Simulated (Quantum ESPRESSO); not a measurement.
Quantum ESPRESSO 7.5, DFT, PBE, plane waves, PseudoDojo 0.5 standard norm-conserving PBE (local tails restored to the Coulomb form): fcc Al, atoms displaced (Al32), 32 atoms. Basis and mesh were picked for this test and aren't claimed converged.

```fortran
&CONTROL
  calculation = 'scf'
  pseudo_dir = './pseudo'
  outdir = './out'
  tprnfor = .true.
  tstress = .false.
/
&SYSTEM
  ibrav = 0
  nat = 32
  ntyp = 1
  ecutwfc = 40.0
  ecutrho = 160.0
  occupations = 'smearing'
  smearing = 'mv'
  degauss = 0.02
/
&ELECTRONS
  conv_thr = 3.2e-08
/
ATOMIC_SPECIES
Al 26.9815 Al.upf
CELL_PARAMETERS angstrom
  8.100000000000   0.000000000000   0.000000000000
  0.000000000000   8.100000000000   0.000000000000
  0.000000000000   0.000000000000   8.100000000000
ATOMIC_POSITIONS crystal
Al   0.000004000000   0.999951000000   0.002692000000
Al   0.997465000000   0.249821000000   0.253509000000
Al   0.259068000000   0.001966000000   0.252496000000
Al   0.248278000000   0.254111000000   0.995176000000
Al   0.004039000000   0.998068000000   0.495948000000
Al   0.998054000000   0.257024000000   0.748322000000
Al   0.250445000000   0.005883000000   0.749598000000
Al   0.248701000000   0.250001000000   0.506702000000
Al   0.996033000000   0.505287000000   0.004576000000
Al   0.005023000000   0.751366000000   0.244561000000
Al   0.251713000000   0.502306000000   0.248871000000
Al   0.253191000000   0.744650000000   0.000694000000
Al   0.002843000000   0.494408000000   0.495254000000
Al   0.000377000000   0.750900000000   0.760105000000
Al   0.249189000000   0.500553000000   0.746107000000
Al   0.253058000000   0.751475000000   0.497725000000
Al   0.503108000000   0.997229000000   0.998444000000
Al   0.496578000000   0.252641000000   0.248596000000
Al   0.747325000000   0.004202000000   0.246042000000
Al   0.747580000000   0.252021000000   0.004886000000
Al   0.502339000000   0.998950000000   0.496332000000
Al   0.499574000000   0.246579000000   0.753118000000
Al   0.753288000000   0.000841000000   0.751130000000
Al   0.754310000000   0.256578000000   0.497302000000
Al   0.503346000000   0.505986000000   0.997324000000
Al   0.495130000000   0.748826000000   0.250415000000
Al   0.749722000000   0.504608000000   0.248142000000
Al   0.754150000000   0.745071000000   0.993181000000
Al   0.499769000000   0.497942000000   0.500702000000
Al   0.504217000000   0.748202000000   0.751180000000
Al   0.751081000000   0.502039000000   0.753618000000
Al   0.745099000000   0.752656000000   0.501709000000
K_POINTS automatic
1 1 1 0 0 0
```

```bash
OMP_NUM_THREADS=1 mpirun -np 4 pw.x -nk 1 -in pw.in
```

The program reports k-points computed: 1, bands: 58, electrons: 96, G-vectors of the density: 122465, FFT grid: 64×64×64.

Machine: one whole node, AMD EPYC (Zen 5), 96 cores on 1 socket, no SMT, 12 L3 cache groups; 94 cores' worth of CPU time may be used.

On 4 ranks this takes 5.2 s. Wall times, medians of two to five repeats, each run alone on the node (launch to exit). Processes are pinned to neighbouring cores unless said otherwise. Build: conda-forge: Open MPI 5.0, OpenMP, OpenBLAS 0.3.34 (pthreads), FFTW, ScaLAPACK, ELPA. Other compilers and libraries give other times. Scratch files lie in a memory file system.

Problem. What should be changed to get the same answer (within 1.0 meV/atom in energy, 10 meV/Å in forces (largest component)) sooner? Keep to 4 cores.

Solution. This is not unique; one that fits is going from k_points = 1×1×1 to k_points = gamma, the fastest of the measured ones that keep the result.

```diff
-K_POINTS automatic
-1 1 1 0 0 0
+K_POINTS gamma
```

Time: 5.2 s to 3.4 s (1.5× as fast). The largest move is in non-local projectors (h_psi:calbec, add_vuspsi, s_psi): 1.3 s to 0.55 s. SCF iterations go from 16 to 21. These two results differ by: energy under 0.001 meV/atom, forces (largest component) 0.31 meV/Å. Others tried: k_points = gamma, diagonalization = paro (6.0 s); k_points = 1×1×1, diagonalization = paro (13 s).
